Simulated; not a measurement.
Process, species as SMILES: O=C(C)C [propan-2-one] -> C[C]=O + [CH3] (CH3) (the C-C bond breaks)

Quantity: bond dissociation energy (electronic), in kcal/mol. Set-up: open shells spin-unrestricted; LANL2DZ all-electron up to Ne; spin-orbit terms left out; six Cartesian d functions in 6-31G* and its kin unless marked 5d; non-relativistic; 6-311+G** with 5d; frozen cores in correlated levels. Basis-set limits of correlation are two-point, X^-3; Hartree-Fock from the larger set. [CCSD(T)-MP2]/basis is that difference in the basis named. First-principles rows: single points at B3LYP-D3(BJ) geometries. A UHF reference is markedly spin-contaminated in at least one set, which strains HF and MP2.

Coupled cluster is a level with limits of its own, used here on species with T1 under 0.025 (0.045 for open shells) and stable references: RI-MP2/CBS(cc-pVTZ,cc-pVQZ)+[CCSD(T)-MP2]/cc-pVTZ.

Value to compare with, RI-MP2/CBS(cc-pVTZ,cc-pVQZ)+[CCSD(T)-MP2]/cc-pVTZ: 89.8 kcal/mol.

```tsv
level	program	bond dissociation energy (electronic) (kcal/mol)	difference
HF/STO-3G	unnamed code	82.4	-7.4
HF/3-21G	unnamed code	66.9	-22.9
HF/LANL2DZ	unnamed code	65.6	-24.2
HF/6-31G*	unnamed code	66.0	-23.8
HF/6-311+G**	unnamed code	63.1	-26.7
```

Among the 5 habitual levels, HF/6-311+G** lies farthest from RI-MP2/CBS(cc-pVTZ,cc-pVQZ)+[CCSD(T)-MP2]/cc-pVTZ (-26.7 kcal/mol) and HF/STO-3G nearest (-7.4); 0 of 5 lie above it, and their mean absolute difference is 21.0 kcal/mol, the median 23.8. One case shows no general order.

The sets are all those run for this method; runs whose electronic state is in doubt are left out.
